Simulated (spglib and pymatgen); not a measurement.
Fe₁₃Ge₃: a form to analyse

Here is the system:

```yaml
crystal:
  lattice:
    - [5.76517, 0.00000, 0.00000]
    - [0.00000, 5.76517, 0.00000]
    - [0.00000, 0.00000, 5.76517]
  atoms:
    - { symbol: Fe, position: [0.25439, 0.25439, 0.74561] }
    - { symbol: Fe, position: [0.74561, 0.74561, 0.25439] }
    - { symbol: Fe, position: [0.74561, 0.25439, 0.74561] }
    - { symbol: Fe, position: [0.25439, 0.74561, 0.25439] }
    - { symbol: Fe, position: [0.74561, 0.74561, 0.74561] }
    - { symbol: Fe, position: [0.25439, 0.25439, 0.25439] }
    - { symbol: Fe, position: [0.25439, 0.74561, 0.74561] }
    - { symbol: Fe, position: [0.74561, 0.25439, 0.25439] }
    - { symbol: Fe, position: [0.50000, 0.00000, 0.50000] }
    - { symbol: Fe, position: [0.00000, 0.50000, 0.50000] }
    - { symbol: Fe, position: [0.50000, 0.50000, 0.00000] }
    - { symbol: Fe, position: [0.50000, 0.50000, 0.50000] }
    - { symbol: Fe, position: [0.00000, 0.00000, 0.00000] }
    - { symbol: Ge, position: [0.50000, 0.00000, 0.00000] }
    - { symbol: Ge, position: [0.00000, 0.50000, 0.00000] }
    - { symbol: Ge, position: [0.00000, 0.00000, 0.50000] }
```

Task: Find the space group, the conventional cell and the occupied Wyckoff positions.

Result: Cubic, point group m-3m, Pearson symbol cP16; the primitive cell holds 16 atoms. Sites, in one of the equivalent choices of origin:

Space group Pm-3m (No. 221); a = b = c = 5.7652 Å, α = β = γ = 90.00°

```json
[
 {"atom": "Fe", "site": "8g", "symmetry": ".3m", "x": "0.2544", "y": "0.2544", "z": "0.2544"},
 {"atom": "Fe", "site": "3c", "symmetry": "4/mm.m", "x": "0.0000", "y": "0.5000", "z": "0.5000"},
 {"atom": "Fe", "site": "1b", "symmetry": "m-3m", "x": "0.5000", "y": "0.5000", "z": "0.5000"},
 {"atom": "Fe", "site": "1a", "symmetry": "m-3m", "x": "0.0000", "y": "0.0000", "z": "0.0000"},
 {"atom": "Ge", "site": "3d", "symmetry": "4/mm.m", "x": "0.0000", "y": "0.0000", "z": "0.5000"}
]
```

The structure is the DFT-relaxed one (GGA, GGA+U or r2SCAN) of Materials Project entry mp-601833. Analysis: spglib and pymatgen, 0.01 Å.
